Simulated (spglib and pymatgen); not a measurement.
# BaSnF4 in P4/nmm

Space group P4/nmm, origin choice 1 (No. 129); a = b = 4.334 Å, c = 11.154 Å, α = β = γ = 90.00°

| atom | site | symmetry | x | y | z |
|---|---|---|---|---|---|
| Ba | 2c | 4mm | 0.5000 | 0.0000 | 0.3651 |
| Sn | 2c | 4mm | 0.0000 | 0.5000 | 0.1261 |
| F | 4f | 2mm. | 0.0000 | 0.0000 | 0.1857 |
| F | 2b | -4m2 | 0.5000 | 0.5000 | 0.5000 |
| F | 2c | 4mm | 0.0000 | 0.5000 | 0.3128 |

**Question.** How many optical modes are there at Γ, of which symmetry, and which show in IR and Raman spectra?

**Answer.** Point group 4/mmm, 12 atoms in the primitive cell, 36 modes. Γ = 4A1g + 2B1g + 6Eg + 5A2u + B2u + 6Eu. Acoustic: A2u + Eu. IR active: 4A2u + 5Eu. Raman active: 4A1g + 2B1g + 6Eg. Silent: B2u. (Labels as in phonopy's character tables, standard setting.)

Structure: Materials Project mp-1103397, relaxed with DFT. By spglib and pymatgen, symprec 0.01 Å.
